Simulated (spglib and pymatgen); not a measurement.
TbGa₃Os in Pm-3m

```cif
data_Ga9Os3Tb3
_chemical_formula_sum 'Tb3 Ga9 Os3'
_space_group_name_H-M_alt 'Pm-3m'
_space_group_IT_number 221
_space_group_name_Hall '-P 4 2 3'
_cell_length_a 6.39535
_cell_length_b 6.39535
_cell_length_c 6.39535
_cell_angle_alpha 90.000
_cell_angle_beta 90.000
_cell_angle_gamma 90.000
loop_
_atom_site_label
_atom_site_type_symbol
_atom_site_symmetry_multiplicity
_atom_site_Wyckoff_symbol
_atom_site_fract_x
_atom_site_fract_y
_atom_site_fract_z
_atom_site_occupancy
Tb1 Tb 3 d 0.00000 0.00000 0.50000 1
Ga1 Ga 1 a 0.00000 0.00000 0.00000 1
Ga2 Ga 8 g 0.29163 0.29163 0.29163 1
Os1 Os 3 c 0.00000 0.50000 0.50000 1
```

### Question
What layers does a cut along (211) meet, and what is the surface unit cell?

### Answer
Surface mesh 9.044 Å × 11.077 Å, angle 90.0°, area 100.19 Å². The stacking repeats (up to a lateral shift) every 2.611 Å. Layers (atoms within 0.1 Å grouped), per mesh:

```tsv
layer	height (Å)	atoms	gap to next (Å)
1	0.00	Ga2	0.22
2	0.22	Tb2 Os2	0.22
3	0.43	Ga2	0.65
4	1.09	Ga	0.43
5	1.52	Ga3 Os Tb	0.43
6	1.96	Ga	0.65
```

The structure is the DFT-relaxed one (GGA, GGA+U or r2SCAN) of Materials Project entry mp-18462. (spglib and pymatgen; tolerance 0.01 Å.)
